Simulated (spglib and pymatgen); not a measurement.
```cif
data_Li3
_chemical_formula_sum 'Li3'
_space_group_name_H-M_alt 'P6/mmm'
_space_group_IT_number 191
_space_group_name_Hall '-P 6 2'
_cell_length_a 4.94887
_cell_length_b 4.94887
_cell_length_c 2.88884
_cell_angle_alpha 90.000
_cell_angle_beta 90.000
_cell_angle_gamma 120.000
loop_
_atom_site_label
_atom_site_type_symbol
_atom_site_symmetry_multiplicity
_atom_site_Wyckoff_symbol
_atom_site_fract_x
_atom_site_fract_y
_atom_site_fract_z
_atom_site_occupancy
Li1 Li 1 a 0.00000 0.00000 0.00000 1
Li2 Li 2 d 0.33333 0.66667 0.50000 1
```

Q: Decompose the zone-centre vibrations into irreducible representations and say which are IR or Raman active.

A: Point group 6/mmm, 3 atoms in the primitive cell, 9 modes. Γ = B1g + E2g + 2A2u + 2E1u. Acoustic: A2u + E1u. IR active: A2u + E1u. Raman active: E2g. Silent: B1g. (Labels as in phonopy's character tables, standard setting.)

The structure is the DFT-relaxed one (GGA, GGA+U or r2SCAN) of Materials Project entry mp-1063005. Analysis: spglib and pymatgen, 0.01 Å.
